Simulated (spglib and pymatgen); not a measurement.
Simulated powder pattern, Co Kα, λ = 1.79026 Å (kinematic, ideal powder, no thermal factors, no anomalous dispersion; the 14 strongest lines at most, above 1 %, up to 2θ = 90°):

```csv
2θ (°),I/Imax (%)
37.38,100
37.86,17
41.15,6.3
41.92,6.4
45.98,21
46.04,21
61.03,8.4
61.08,8.4
67.11,14
68.06,7.2
76.18,7.2
79.38,12
79.46,12
79.72,8.0
```

Task: To which candidate does the pattern belong?
A. Pr6Ni3Sn14, Pmm2 (No. 25), a = 4.5778 Å, b = 4.5834 Å, c = 27.5927 Å, α = β = γ = 90.00°
B. Ho6Ni2Sn, Immm (No. 71), a = 9.3290 Å, b = 9.5871 Å, c = 10.0364 Å, α = β = γ = 90.00°
C. Dy6Ni2Sn, Immm (No. 71), a = 9.2980 Å, b = 9.6661 Å, c = 10.1705 Å, α = β = γ = 90.00°
D. Tm6Ni2Sn, Immm (No. 71), a = 9.2466 Å, b = 9.4705 Å, c = 10.0083 Å, α = β = γ = 90.00°

Result: A, Pr6Ni3Sn14, Pmm2 (No. 25), a = 4.5778 Å, b = 4.5834 Å, c = 27.5927 Å, α = β = γ = 90.00°

Other candidates: Ho6Ni2Sn, DFT-relaxed, Materials Project mp-1189081; Dy6Ni2Sn, DFT-relaxed, Materials Project mp-1106355; Tm6Ni2Sn, DFT-relaxed, Materials Project mp-1188573.

Structure: Materials Project mp-1219950, relaxed with DFT. Worked out with spglib and pymatgen to 0.01 Å.
